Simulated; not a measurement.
**CuI: one structure**

```
CuI
1.0
    4.16606     0.00000     0.00000
   -2.08303     3.60791     0.00000
    0.00000     0.00000     6.42133
Cu I
2 2
Cartesian
  0.00000   0.00000   0.00000
  0.00000   0.00000   3.21067
  0.00000   2.40527   1.60533
  2.08303   1.20264   4.81600
```

**Question.** Compute the reciprocal basis b1, b2, b3 (a_i·b_j = 2π δ_ij).

**Answer.** rows in 1/Å:
```
1.5082  0.8708  0.0000
0.0000  1.7415  0.0000
0.0000  0.0000  0.9785
```

Zone volume 2.570 Å⁻³.

**Question.** How many irreducible k-points remain of a Γ-centred 12×12×7 mesh, with time reversal?

**Answer.** 76 of 1008.

The structure was relaxed: HSE06, not spin-polarised, no dispersion term. The cell is a decorated prototype, which may or may not be a known phase. (spglib and pymatgen; tolerance 0.01 Å.)
